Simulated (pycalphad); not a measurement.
An equivalent pycalphad script:

```python
from pycalphad import Database, equilibrium, calculate, variables as v
import numpy as np
db = Database('COST507.tdb')
comps = ['CR', 'CU', 'VA']
phases = ['BCC_A2', 'FCC_A1', 'LIQUID']
eq = equilibrium(db, comps, phases, {v.X('CU'): 0.0343, v.T: np.arange(2350, 499, -75), v.P: 101325, v.N: 1}, output=['HM', 'SM'])
```

Computed with pycalphad from the COST 507 light-alloy database (1999), at 1 atm. The database dates from 1999; later assessments differ in places, in temperatures and in the compounds included. Amounts are mole fractions of atoms. Diffusion is slow at the low end, where real alloys seldom reach equilibrium.

Results at three of the temperatures:

```
T = 1900.00 K, P = 101325 Pa, N = 1 mol of atoms
G = -99709 J/mol, H = 58084 J/mol, S = 83.05 J/(mol K)  (SER reference)
chemical potentials (J/mol): Cr -98841, Cu -124169
phase             fraction      x(Cr)      x(Cu)
BCC_A2              0.9073     1.0000   1.55e-06
LIQUID              0.0927     0.6298     0.3702
```

```
T = 850.00 K, P = 101325 Pa, N = 1 mol of atoms
G = -28932 J/mol, H = 14782 J/mol, S = 51.43 J/(mol K)  (SER reference)
chemical potentials (J/mol): Cr -28649, Cu -36884
phase             fraction      x(Cr)      x(Cu)
BCC_A2              0.9657     1.0000   3.38e-13
FCC_A1              0.0343   5.21e-05     0.9999
```

```
T = 700.00 K, P = 101325 Pa, N = 1 mol of atoms
G = -21627 J/mol, H = 10462 J/mol, S = 45.84 J/(mol K)  (SER reference)
chemical potentials (J/mol): Cr -21394, Cu -28187
phase             fraction      x(Cr)      x(Cu)
BCC_A2              0.9657     1.0000      1e-14
FCC_A1              0.0343   2.89e-06     1.0000
```

Changes of the phase set, refined by bisection:

```csv
T (K),phases above,phases below
2123.1,liquid,bcc + liquid
1347 ± 1,bcc + liquid,bcc + fcc
```

FCC_A1 is fcc; BCC_A2 is bcc.
